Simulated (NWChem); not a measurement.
Molecule: C₂H₆O₂Si; SMILES C[SiH2]OC=O

```xyz
11

C     -0.2997     2.3954     0.0000
Si     0.5181     0.7107     0.0000
O     -0.7983    -0.4021     0.0000
C     -0.5471    -1.7197     0.0000
O      0.5536    -2.2175     0.0000
H      0.4566     3.1896     0.0000
H     -0.9295     2.5296     0.8863
H     -0.9295     2.5296    -0.8863
H      1.3362     0.5005    -1.2186
H      1.3362     0.5005     1.2186
H     -1.4846    -2.2966     0.0000
```
Atoms are numbered in this order, from 1.

All runs: NWChem. The geometry was optimised at B3LYP/6-31G* (spherical d). Ions are spin-unrestricted doublets at the neutral geometry; other ion states weren't tried.

Question: Among these, which level gives the highest value of “−ε(HOMO) (eV)”?
A. PBE/def2-SVP
B. B3LYP/def2-SVP
C. r2SCAN/def2-SVP

Answer: B, B3LYP/def2-SVP. Values: PBE/def2-SVP 6.50; r2SCAN/def2-SVP 6.94; B3LYP/def2-SVP 7.94
